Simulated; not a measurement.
# Stack of 1T-ZrSSe under 2H-TaSTe, shifted by two thirds of the diagonal in a perpendicular field, part 3 of 4

What dipole does a perpendicular field induce in the stack of 1T-ZrSSe under 2H-TaSTe, shifted by two thirds of the diagonal? A positive field points along +c.

Plane-wave DFT, PBE-D3(BJ), built-in PAW.

So far, work function, upper face (eV): step 3 (single point, field 0) 5.44.

**6. Atoms held, field 0.5 V/Å**

File input.yaml:

```yaml
crystal:
  lattice:
    - [3.574149645, 0.0, 0.0]
    - [-1.7870748225, 3.0953043895, 0.0]
    - [0.0, 0.0, 27.6524860714]
  atoms:
    - { symbol: Se, position: [0.6666666667, 0.3333333333, 0.325468024] }
    - { symbol: Zr, position: [0.0, 0.0, 0.3867849639] }
    - { symbol: S, position: [0.3333333333, 0.6666666667, 0.4400459468] }
    - { symbol: Te, position: [0.0, 0.0, 0.5545560114], spin: 0.01 }
    - { symbol: Ta, position: [0.6666666667, 0.3333333333, 0.6243071663], spin: 0.15 }
    - { symbol: S, position: [0.0, 0.0, 0.674531976], spin: 0.03 }
magnetization:
  spin_polarized: true
kpoints:
  mp_grid: { grid: [18, 18, 1] }
  band_path:
    path: [[0, 0, 0], [0.5, 0, 0], [0.33333333, 0.33333333, 0], [0, 0, 0]]
    npoints: 16
hamiltonian:
  xc: pbe
  dispersion: d3bj
scf:
  occupations: { method: fermi_dirac, width: 0.02585 }
  convergence: { dr2_threshold: 1.0e-10 }
efield:
  axis: 3
  dipole_correction: true
  ramp_position: 0.8957
  ramp_width: 0.2031
  amplitude: 0.5
output:
  write_potential: true
  write_density: true
  volumetric_format: npy
```

Command:

```sh
> dft run input.yaml --threads 4 --pin off --max-ram 12288MiB --backend cpu --events-out ev --progress --plain --runs-dir out
```

Numbers of over 12 decimals in the logs are rounded to 6 here.

Log:

```text
[...]
Crystal: 6 atoms, lattice volume = 305.922 Å³
Basis set: ecut = 420 eV, 5883 PW (Γ)
Bands: 42, of which v1, the nominal top of the filled ones, is band 35 counted from 1 (34 counted from 0)
Symmetry: 6 space group operations
k-points: 37 of 324 (time reversal used)
[...]
Starting moments: Σ|m| = 0.19 μB on 3 of 6 sites
[...]
k-point 0 ↑: bands = [... 31 lower, 0.9691, 1.4087, 1.4087, 2.6098, 2.6130, 2.6130, 3.0586, 4.4704, ... 3 higher]
  k-point 1 ↑: bands = [... 31 lower, 0.9262, 1.1059, 1.2739, 2.5483, 2.6583, 2.7635, 3.1298, 4.4171, ... 3 higher]
  k-point 2 ↑: bands = [... 31 lower, 0.7375, 0.8201, 1.0029, 2.3549, 2.5970, 3.0794, 3.3158, 4.2227, ... 3 higher]
  k-point 36 ↓: bands = [... 31 lower, -1.0132, -0.9904, 0.2067, 2.0651, 3.3222, 3.6626, 3.7668, 3.8563, ... 3 higher]
[key lines of the parts left out:]
SCF converged after 19 iterations
Magnetization: 0.5060 μB (34.7530 up, 34.2470 down)
Free energy (F): -28377.633671 eV
Fermi energy:    1.611778 eV
Dipole field:    D = 0.205002 V/Å  (p = 0.346583 e·Å, saw-weighted, corrected)
```

Elapsed: 37 s, on 4 threads of AMD EPYC 9R14 (Zen 4), shared host; peak memory 1.4 GiB.

The dipole is 0.347 e·Å, 0.354 e·Å from its value without field.

**7. Single point, field -0.3 V/Å**

Edit input.yaml of step 6 so:

```diff
@@ -28,6 +28,8 @@
   dipole_correction: true
-  ramp_position: 0.8957
-  ramp_width: 0.2031
-  amplitude: 0.5
+  ramp_position: 0.9522
+  ramp_width: 0.0902
+  amplitude: -0.3
 output:
+  dos: { projected: true, e_range: [-6, 5] }
+  bader: true
   write_potential: true
@@ -35 +37,2 @@
   volumetric_format: npy
+  elf: true
```

Log:

```text
[...]
Crystal: 6 atoms, lattice volume = 305.922 Å³
Basis set: ecut = 420 eV, 5883 PW (Γ)
Bands: 42, of which v1, the nominal top of the filled ones, is band 35 counted from 1 (34 counted from 0)
Symmetry: 6 space group operations
k-points: 37 of 324 (time reversal used)
[...]
Starting moments: Σ|m| = 0.19 μB on 3 of 6 sites
[...]
--- Bader charges: 6 sites ---
  site symbol  charge [e]  shift [e]    m [muB]
     0     Se     -0.8920     0.0005     0.0002
     1     Zr      1.9328     0.0012     0.0007
     2      S     -1.0649     0.0006     0.0006
     3     Te     -0.4953     0.0006     0.0446
     4     Ta      1.4916     0.0034     0.3165
     5      S     -0.9722     0.0028     0.0920
  estimated error of the sums over rays = 8.3e-4 e
[key lines of the parts left out:]
SCF converged after 19 iterations
Magnetization: 0.4546 μB (34.7273 up, 34.2727 down)
Free energy (F): -28377.583008 eV
Fermi energy:    1.564374 eV
Dipole field:    D = -0.130052 V/Å  (p = -0.219870 e·Å, saw-weighted, corrected)
```

Run time: 49 s. Hardware: 4 threads; peak memory 1.4 GiB.

The dipole is -0.220 e·Å, -0.212 e·Å from its value without field.

**8. Response, atoms held**

This step: plane-wave DFT, PBE-D3(BJ), built-in PAW; response to a field along the normal, atoms held.

The dipoles give the slope, and the difference of two potentials shows where the field is screened.

This step gave:

| Item | Value |
| --- | --- |
| equivalent conductor thickness p/(ε₀AE) | 11.59 Å |
| distance between the outer atoms | 9.652 Å |

Table of dipole of the cell by applied field:

```
applied field (V/Å)  dipole of the cell (e·Å)
             -0.300                    -0.220
             -0.100                   -0.0783
              0.000                  -0.00749
              0.100                    0.0633
              0.500                     0.347
```

Total moment against applied field:

```csv
applied field (V/Å),total moment (μB)
-0.300,0.455
-0.100,0.468
0.000,0.474
0.100,0.481
0.500,0.506
```

Local field over the applied field, running mean. From the potentials at -0.1 and 0.1 V/Å; running mean over 2.5 Å. Local field over applied field against z:

```
z (Å)  local field over applied field
    5                           0.996
    6                           0.969
    7                           0.809
    8                           0.472
    9                           0.148
   10                          0.0362
   11                          0.0217
   12                          0.0199
   13                          0.0159
   14                          0.0161
   15                         0.00117
   16                        -0.00172
   17                          0.0139
   18                          0.0687
   19                           0.286
   20                           0.639
   21                           0.913
   22                           0.989
   23                           0.999
```

Electrons, planar mean, per unit field. Table of induced electron density by z:

```csv
z (Å),induced electron density (e/Å³ per V/Å)
4.5,4.5e-6
5.0,1.5e-5
5.5,4.7e-5
6.0,1.4e-4
6.5,4.1e-4
7.0,0.00109
7.5,0.00246
8.0,0.00367
8.5,0.00201
9.0,5.9e-4
9.5,7.8e-4
10.0,-2.9e-4
10.5,-4.5e-4
11.0,3.9e-5
11.5,4.6e-4
12.0,1.6e-4
12.5,-1.8e-4
13.0,-2.4e-4
13.5,-1.9e-5
14.0,2.2e-4
14.5,1.9e-4
15.0,-2.1e-5
15.5,7.0e-5
16.0,1.7e-4
16.5,-3.1e-4
17.0,-4.4e-4
17.5,1.5e-4
18.0,8.9e-5
18.5,-9.3e-4
19.0,-0.00176
19.5,-0.00364
20.0,-0.00264
20.5,-0.00116
21.0,-4.2e-4
21.5,-1.4e-4
22.0,-4.4e-5
22.5,-1.3e-5
23.0,-3.7e-6
23.5,-1.1e-6
```

By hand: between -0.1 and 0.1 V/Å the dipole changes by 0.1417 e·Å, a slope of 0.7083 e·Å²/V. A perfect conductor of thickness t has p = ε₀AEt, so t = 180.95 × 0.7083 / 11.063 = 11.59 Å (e/ε₀ = 180.95 V·Å, A in Å²).

The induced dipole is that of a conductor 11.59 Å thick.

**9. Relaxing in the field, field 0.1 V/Å**

This step: plane-wave DFT, PBE-D3(BJ), built-in PAW.

Now the atoms may follow the field. A weak field makes forces of meV/Å to tens of meV/Å, so the force tolerance is set well below the usual one.

input.yaml, the sections that differ from step 7:

```yaml
kpoints:
  mp_grid: { grid: [12, 12, 1] }
efield:
  axis: 3
  dipole_correction: true
  ramp_position: 0.9548
  ramp_width: 0.085
  amplitude: 0.1
relax:
  f_tol: 0.001
  max_steps: 60
output:
  write_potential: true
  write_density: true
  volumetric_format: npy
# crystal, magnetization, hamiltonian, scf: as in step 7
```

Log:

```text
[...]
Crystal: 6 atoms, lattice volume = 305.922 Å³
Basis set: ecut = 420 eV, 5883 PW (Γ), exchange–correlation on 48×48×384 points (8 copies of the dense FFT grid, shifted against one another)
Bands: 42, of which v1, the nominal top of the filled ones, is band 35 counted from 1 (34 counted from 0)
Symmetry: 6 space group operations
k-points: 19 of 144 (time reversal used)
[...]
Starting moments: Σ|m| = 0.19 μB on 3 of 6 sites
[...]
SCF iter   1: F=—  HF=-28377.817554 eV  |F-HF|=—  |Δ(HF+E_count)|=         —  Δρ=1.30e-2 (↑1.30e-2 ↓1.29e-2)  dr2=1.12e1  dr2_m=6.22e-4  M=0.140 μB ∫|m|=0.144 μB  β_m=1.00  ethr=3.10e-3  p=0.073 e·Å  D=4.29e-2 V/Å  ΔV_dip=-1.19 eV  dr2_dipole=3.61e0  V_vac-E_F(+/−)=6.66/5.38 eV  ⟨swp⟩=9.1  Hψ=6892  notcnv=0
[...]
SCF iter  20: F=-28377.551438 eV  HF=-28377.551438 eV  |F-HF|=4.47e-10  |Δ(HF+E_count)|=   1.56e-9  Δρ=4.69e-8 (↑4.69e-8 ↓4.23e-8)  dr2=1.66e-11  dr2_m=1.61e-12  M=0.517 μB ∫|m|=0.529 μB  ethr=1.00e-12  p=0.066 e·Å  D=3.89e-2 V/Å  ΔV_dip=-1.07 eV  dr2_dipole=1.28e-12  V_vac-E_F(+/−)=6.04/4.64 eV  ⟨swp⟩=5.9  Hψ=7458  notcnv=0
SCF 1 converged in 20 iterations: F = -28377.551438 eV  dr2 = 1.66e-11
[...]
relax step   1: F+E_penalty+E_count = -28377.55143796 eV  Δ(F+E_penalty+E_count) = +0.000e0 eV  max|allowed force component| = 6.131e-2 eV/Å  Δτ_max = 0.0000 Å  (20 SCF iters, accepted)
[...]
SCF iter  12: F=-28377.551474 eV  HF=-28377.551474 eV  |F-HF|=1.95e-9  |Δ(HF+E_count)|=   1.62e-9  Δρ=9.64e-8 (↑9.06e-8 ↓9.64e-8)  dr2=4.15e-11  dr2_m=4.56e-12  M=0.544 μB ∫|m|=0.557 μB  ethr=1.00e-12  p=0.067 e·Å  D=3.97e-2 V/Å  ΔV_dip=-1.10 eV  dr2_dipole=2.30e-13  V_vac-E_F(+/−)=6.02/4.65 eV  ⟨swp⟩=5.9  Hψ=8528  notcnv=0
SCF 2 converged in 12 iterations: F = -28377.551474 eV  dr2 = 4.15e-11
relax step   2: F+E_penalty+E_count = -28377.55147422 eV  Δ(F+E_penalty+E_count) = -3.626e-5 eV  max|allowed force component| = 4.363e-2 eV/Å  Δτ_max = 0.0096 Å  (12 SCF iters, accepted)
SCF iter   1: F=—  HF=-28377.551410 eV  |F-HF|=—  |Δ(HF+E_count)|=         —  Δρ=1.02e-4 (↑8.55e-5 ↓1.02e-4)  dr2=1.07e-4  dr2_m=2.46e-6  M=0.541 μB ∫|m|=0.554 μB  β_m=1.00  ethr=2.92e-6  p=0.067 e·Å  D=3.97e-2 V/Å  ΔV_dip=-1.10 eV  dr2_dipole=4.07e-6  V_vac-E_F(+/−)=6.02/4.65 eV  ⟨swp⟩=2.1  Hψ=3038  notcnv=0  defer=79
[...]
SCF iter  12: F=-28377.551568 eV  HF=-28377.551568 eV  |F-HF|=2.80e-10  |Δ(HF+E_count)|=  9.02e-10  Δρ=3.07e-8 (↑3.07e-8 ↓2.85e-8)  dr2=1.20e-11  dr2_m=1.66e-13  M=0.537 μB ∫|m|=0.550 μB  ethr=1.00e-12  p=0.067 e·Å  D=3.95e-2 V/Å  ΔV_dip=-1.09 eV  dr2_dipole=1.52e-12  V_vac-E_F(+/−)=6.02/4.65 eV  ⟨swp⟩=5.8  Hψ=7678  notcnv=0
SCF 3 converged in 12 iterations: F = -28377.551568 eV  dr2 = 1.20e-11
relax step   3: F+E_penalty+E_count = -28377.55156814 eV  Δ(F+E_penalty+E_count) = -9.392e-5 eV  max|allowed force component| = 8.295e-3 eV/Å  Δτ_max = 0.0046 Å  (12 SCF iters, accepted)
[...]
relax step   4: F+E_penalty+E_count = -28377.55157164 eV  Δ(F+E_penalty+E_count) = -3.501e-6 eV  max|allowed force component| = 1.301e-3 eV/Å  Δτ_max = 0.0013 Å  (11 SCF iters, accepted)
SCF iter   1: F=—  HF=-28377.551429 eV  |F-HF|=—  |Δ(HF+E_count)|=         —  Δρ=2.26e-5 (↑1.99e-5 ↓2.26e-5)  dr2=5.11e-6  dr2_m=4.32e-8  M=0.536 μB ∫|m|=0.549 μB  β_m=1.00  ethr=1.11e-7  p=0.067 e·Å  D=3.94e-2 V/Å  ΔV_dip=-1.09 eV  dr2_dipole=1.33e-7  V_vac-E_F(+/−)=6.02/4.65 eV  ⟨swp⟩=2.1  Hψ=2878  notcnv=0  defer=79
[...]
SCF iter   9: F=-28377.551572 eV  HF=-28377.551572 eV  |F-HF|=2.45e-9  |Δ(HF+E_count)|=  5.38e-10  Δρ=1.35e-7 (↑1.35e-7 ↓1.28e-7)  dr2=7.80e-11  dr2_m=2.24e-11  M=0.536 μB ∫|m|=0.549 μB  ethr=1.00e-12  p=0.067 e·Å  D=3.94e-2 V/Å  ΔV_dip=-1.09 eV  dr2_dipole=1.56e-11  V_vac-E_F(+/−)=6.02/4.65 eV  ⟨swp⟩=7.1  Hψ=7463  notcnv=0
SCF 5 converged in 9 iterations: F = -28377.551572 eV  dr2 = 7.80e-11
relax step   5: F+E_penalty+E_count = -28377.55157239 eV  Δ(F+E_penalty+E_count) = -7.496e-7 eV  max|allowed force component| = 2.996e-4 eV/Å  Δτ_max = 0.0008 Å  (9 SCF iters, accepted)
[...]
the band table was solved once a step of the walk had ended and its energy, with any forces and stress, was formed, with the checks that follow a solve (8490 applications of the Hamiltonian). They found nothing against the state; the energy, forces and stress were not computed again (output.eigenvalues in the input reference)
[...]
SCF converged after 9 iterations
Stability not checked: this state was not tested for a lower state beside it, because the mixer in use, unlike msr1, does not test its closes by its own steps (another_mixer; see scf.mixing.algorithm and scf.lower_state_search)
Magnetization: 0.5359 μB (34.7680 up, 34.2320 down)
Absolute magnetization: 0.5493 μB (∫|ρ↑−ρ↓|, with the PAW one-centre terms)
[...]
Per-site moments (μB) at R_I (Å): [(3.9849195729309134e-5, 1.101878), (0.000850326, 1.045640), (0.000389443, 1.045640), (0.015009, 1.166179), (0.222998, 1.025008), (0.036984, 1.025008)]
Free energy (F): -28377.551572 eV
[...]
Internal energy: -28377.544691 eV  (E = F + TS)
E sigma→0 (E₀):  -28377.548132 eV
Entropy (-TS):   -0.006882 eV (-1.147 meV/atom)
Fermi energy:    1.595471 eV
Dipole field:    D = 0.039433 V/Å  (p = 0.066666 e·Å, saw-weighted, corrected)
Work function:   not extracted (applied field tilts the vacuum); planar V_es + V_field profile in the machine report
[...]
--- Forces (eV/Å), atoms counted from 1 ---
  atom   1  Se     0.00000000     0.00000000     0.00021893
  atom   2  Zr     0.00000000    -0.00000000    -0.00029870
  atom   3  S      0.00000000    -0.00000000     0.00008706
  atom   4  Te     0.00000000    -0.00000000    -0.00014831
  atom   5  Ta    -0.00000000    -0.00000000     0.00021511
  atom   6  S      0.00000000    -0.00000000    -0.00006874
  max |Σ_I F_I| component: 5.35e-6 eV/Å
--- Band table (eV; the first three rows and the last of 38) ---
  k-point 0 ↑: bands = [... 31 lower, 0.9456, 1.4690, 1.4690, 2.5482, 2.6547, 2.6547, 3.1111, 4.4360, ... 3 higher]
  k-point 1 ↑: bands = [... 31 lower, 0.8565, 0.8958, 1.2019, 2.4106, 2.6903, 2.9567, 3.2752, 4.3013, ... 3 higher]
  k-point 2 ↑: bands = [... 31 lower, 0.6559, 0.6831, 0.7974, 1.9877, 2.4688, 3.4582, 3.5310, 3.9870, ... 3 higher]
  k-point 18 ↓: bands = [... 31 lower, -0.9392, -0.9228, 0.1720, 2.0460, 3.2937, 3.7027, 3.8197, 3.9085, ... 3 higher]
--- Relaxed structure (5 steps of the walk, 5 accepted, 0 SCFs on fresh bases) ---
  F+E_penalty+E_count = -28377.55157239 eV   max|allowed force component| = 2.996e-4 eV/Å
  atoms:
    - { symbol: Se, position: [0.666667, 0.333333, 0.325373] }
    - { symbol: Zr, position: [2.0005322284409684e-17, -8.635067969261896e-17, 0.386714] }
    - { symbol: S, position: [0.333333, 0.666667, 0.439955] }
    - { symbol: Te, position: [2.0075434254447984e-17, -8.635067969261896e-17, 0.554608] }
    - { symbol: Ta, position: [0.666667, 0.333333, 0.624491] }
    - { symbol: S, position: [2.0057607871007606e-17, -8.635067969261896e-17, 0.674553] }
```

The job ended after 45 s (4 threads; peak memory 1 GiB; 2.8 min of CPU time).

Relaxation path:

```csv
step,energy less that of the first step (eV),largest force component (eV/Å)
1,0.0000,0.0613
2,0.0000,0.0436
3,-0.0001,0.0083
4,-0.0001,0.0013
5,-0.0001,0.0003
```

The run keeps the 6 symmetry operations that it works with, so distortions that break them were not tested.

The relaxed structure:

```xyz
6
Lattice="3.5741 0.0000 0.0000 -1.7871 3.0953 0.0000 0.0000 0.0000 27.6525" Properties=species:S:1:pos:R:3
Se    1.7871    1.0318    8.9974
Zr    0.0000    0.0000   10.6936
S     0.0000    2.0635   12.1658
Te    0.0000    0.0000   15.3363
Ta    1.7871    1.0318   17.2687
S     0.0000    0.0000   18.6531
```

Numbers from this step:

```yaml
energy_at_zero_smearing: -28377.5481 eV
total_moment: 0.5359 μB
site_moments: 3.98e-5, 8.50e-4, 3.89e-4, 0.01501, 0.2230, 0.03698 μB
dipole_along_the_normal: 0.06667 e·Å
```

The relaxation took 5 steps and lowered the energy by 1.3e-4 eV; the largest force on the free atoms ends at 3.0e-4 eV/Å.

The dipole is 0.0667 e·Å, 0.0742 e·Å from its value without field.

**10. Field on, atoms free, field -0.1 V/Å**

The opposite sign, again from the field-free geometry; the difference of the two cancels what relaxes without a field.

Edit input.yaml of step 9 so:

```diff
@@ -27,3 +27,3 @@
   ramp_width: 0.085
-  amplitude: 0.1
+  amplitude: -0.1
 relax:
```

Log:

```text
[...]
Crystal: 6 atoms, lattice volume = 305.922 Å³
Basis set: ecut = 420 eV, 5883 PW (Γ), exchange–correlation on 48×48×384 points (8 copies of the dense FFT grid, shifted against one another)
Bands: 42, of which v1, the nominal top of the filled ones, is band 35 counted from 1 (34 counted from 0)
Symmetry: 6 space group operations
[...]
- { symbol: Se, position: [0.666667, 0.333333, 0.325446] }
    - { symbol: Zr, position: [2.000627095219766e-17, -8.635067969261896e-17, 0.386716] }
    - { symbol: S, position: [0.333333, 0.666667, 0.439984] }
    - { symbol: Te, position: [2.0067846053220796e-17, -8.635067969261896e-17, 0.554595] }
    - { symbol: Ta, position: [0.666667, 0.333333, 0.624384] }
    - { symbol: S, position: [2.0066809471621132e-17, -8.635067969261896e-17, 0.674569] }
[key lines of the parts left out:]
SCF converged after 9 iterations
Magnetization: 0.4912 μB (34.7456 up, 34.2544 down)
Free energy (F): -28377.552533 eV
Fermi energy:    1.580831 eV
Dipole field:    D = -0.045167 V/Å  (p = -0.076360 e·Å, saw-weighted, corrected)
```

The job ended after 44 s (4 threads; peak memory 1 GiB).

Hardly anything moved in the relaxation; the energy changed by under 0.2 meV an atom.

Numbers from this step:

```yaml
energy_at_zero_smearing: -28377.5488 eV
total_moment: 0.4912 μB
site_moments: 4.04e-5, 6.65e-4, 3.46e-4, 0.01366, 0.2053, 0.03376 μB
dipole_along_the_normal: -0.07636 e·Å
```

The relaxation took 5 steps and lowered the energy by 1.8e-5 eV; the largest force on the free atoms ends at 7.2e-5 eV/Å.

The dipole is -0.0764 e·Å, -0.0689 e·Å from its value without field.

**11. Response, atoms relaxed**

This step: plane-wave DFT, PBE-D3(BJ), built-in PAW; response to a field along the normal, atoms relaxed.

The same analysis on the two relaxed runs holds the ionic part too; their mesh is coarser, so small differences from the held value can come from that.

This step gave:

```yaml
equivalent_conductor_thickness_p_eps_0ae: 11.70 Å
distance_between_the_outer_atoms: 9.654 Å
```

Table of dipole of the cell by applied field:

```csv
applied field (V/Å),dipole of the cell (e·Å)
-0.1000,-0.0764
0.1000,0.0667
```

Total moment against applied field:

```csv
applied field (V/Å),total moment (μB)
-0.1000,0.491
0.1000,0.536
```

Local field over the applied field, running mean. From the potentials at -0.1 and 0.1 V/Å; running mean over 2.5 Å. Table of local field over applied field by z:

| z (Å) | local field over applied field |
| --- | --- |
| 4.5 | 0.999 |
| 5.0 | 0.996 |
| 5.5 | 0.988 |
| 6.0 | 0.966 |
| 6.5 | 0.903 |
| 7.0 | 0.768 |
| 7.5 | 0.643 |
| 8.0 | 0.479 |
| 8.5 | 0.337 |
| 9.0 | 0.166 |
| 9.5 | 0.0977 |
| 10.0 | 0.0250 |
| 10.5 | -0.00581 |
| 11.0 | -0.0235 |
| 11.5 | 0.0269 |
| 12.0 | 0.0191 |
| 12.5 | 0.0199 |
| 13.0 | 0.0299 |
| 13.5 | 0.00848 |
| 14.0 | -0.0114 |
| 14.5 | 0.0164 |
| 15.0 | 0.0446 |
| 15.5 | 0.0839 |
| 16.0 | -8.5e-4 |
| 16.5 | -0.107 |
| 17.0 | -0.0939 |
| 17.5 | -0.0567 |
| 18.0 | -0.0478 |
| 18.5 | 0.126 |
| 19.0 | 0.378 |
| 19.5 | 0.526 |
| 20.0 | 0.653 |
| 20.5 | 0.793 |
| 21.0 | 0.910 |
| 21.5 | 0.968 |
| 22.0 | 0.989 |
| 22.5 | 0.997 |
| 23.0 | 0.999 |
| 23.5 | 1.000 |

Electrons, planar mean, per unit field. Induced electron density against z:

```csv
z (Å),induced electron density (e/Å³ per V/Å)
4.5,3.8e-6
5.0,1.5e-5
5.5,4.9e-5
6.0,1.5e-4
6.5,4.5e-4
7.0,0.00126
7.5,0.00324
8.0,0.00663
8.5,0.0193
9.0,4.7e-4
9.5,-0.0161
10.0,-0.00317
10.5,-0.00116
11.0,4.9e-4
11.5,0.00192
12.0,1.8e-4
12.5,-8.0e-4
13.0,-0.00165
13.5,-5.5e-4
14.0,-2.5e-4
14.5,-7.8e-4
15.0,-0.00396
15.5,0.00164
16.0,-6.3e-4
16.5,-0.0122
17.0,-0.00864
17.5,0.00821
18.0,0.0146
18.5,0.00157
19.0,-0.00132
19.5,-0.00423
20.0,-0.00281
20.5,-0.00120
21.0,-4.3e-4
21.5,-1.4e-4
22.0,-4.4e-5
22.5,-1.3e-5
23.0,-3.5e-6
```

The induced dipole is that of a conductor 11.70 Å thick.

(Continued in part 4 of 4.)

[Logs are printed without paths, hosts, clocks, repeated set-up lines and the standing remarks that a program may print on its own settings, such as how far it seeks lower states.]

[Hosts, paths, dates, database ids (printed as entryN), source tags and the programs' standing remarks are cut or masked in the printed files.]

[Maps of the electrostatic potential energy from the program leave out the sawtooth potential of an applied field or a dipole correction, so their vacuum need not be flat; planar profiles and work functions include it.]
